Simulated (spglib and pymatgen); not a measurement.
Space group R3, hexagonal axes (No. 146); a = b = 5.4956 Å, c = 13.2085 Å, α = β = 90.00°, γ = 120.00°

```
atom  site  symmetry       x       y       z
----  ----  --------  ------  ------  ------
Sr      3a        3.  0.0000  0.0000  0.2494
Mn      3a        3.  0.0000  0.0000  0.9992
Fe      3a        3.  0.0000  0.0000  0.4999
Bi      3a        3.  0.0000  0.0000  0.7512
O       9b         1  0.5511  0.0053  0.2506
O       9b         1  0.0977  0.3281  0.0828
```

Problem. Generate every atomic position in the conventional cell.

Solution. 30 atoms, in fractional coordinates:

```json
[
 {"atom": "Sr", "x": "0.0000", "y": "0.0000", "z": "0.2494"},
 {"atom": "Sr", "x": "0.3333", "y": "0.6667", "z": "0.9161"},
 {"atom": "Sr", "x": "0.6667", "y": "0.3333", "z": "0.5827"},
 {"atom": "Mn", "x": "0.0000", "y": "0.0000", "z": "0.9992"},
 {"atom": "Mn", "x": "0.3333", "y": "0.6667", "z": "0.6659"},
 {"atom": "Mn", "x": "0.6667", "y": "0.3333", "z": "0.3325"},
 {"atom": "Fe", "x": "0.0000", "y": "0.0000", "z": "0.4999"},
 {"atom": "Fe", "x": "0.3333", "y": "0.6667", "z": "0.1666"},
 {"atom": "Fe", "x": "0.6667", "y": "0.3333", "z": "0.8332"},
 {"atom": "Bi", "x": "0.0000", "y": "0.0000", "z": "0.7512"},
 {"atom": "Bi", "x": "0.3333", "y": "0.6667", "z": "0.4179"},
 {"atom": "Bi", "x": "0.6667", "y": "0.3333", "z": "0.0845"},
 {"atom": "O", "x": "0.1209", "y": "0.7822", "z": "0.5839"},
 {"atom": "O", "x": "0.2178", "y": "0.3386", "z": "0.5839"},
 {"atom": "O", "x": "0.3280", "y": "0.2125", "z": "0.9173"},
 {"atom": "O", "x": "0.4542", "y": "0.4489", "z": "0.2506"},
 {"atom": "O", "x": "0.5511", "y": "0.0053", "z": "0.2506"},
 {"atom": "O", "x": "0.6614", "y": "0.8791", "z": "0.5839"},
 {"atom": "O", "x": "0.7875", "y": "0.1156", "z": "0.9173"},
 {"atom": "O", "x": "0.8844", "y": "0.6720", "z": "0.9173"},
 {"atom": "O", "x": "0.9947", "y": "0.5458", "z": "0.2506"},
 {"atom": "O", "x": "0.0052", "y": "0.4363", "z": "0.7495"},
 {"atom": "O", "x": "0.0977", "y": "0.3281", "z": "0.0828"},
 {"atom": "O", "x": "0.2304", "y": "0.9023", "z": "0.0828"},
 {"atom": "O", "x": "0.3386", "y": "0.1029", "z": "0.4161"},
 {"atom": "O", "x": "0.4310", "y": "0.9948", "z": "0.7495"},
 {"atom": "O", "x": "0.5637", "y": "0.5690", "z": "0.7495"},
 {"atom": "O", "x": "0.6719", "y": "0.7696", "z": "0.0828"},
 {"atom": "O", "x": "0.7644", "y": "0.6614", "z": "0.4161"},
 {"atom": "O", "x": "0.8971", "y": "0.2356", "z": "0.4161"}
]
```

Coordinates from mp-1218209 of the Materials Project (computed, not measured). (spglib and pymatgen; tolerance 0.01 Å.)
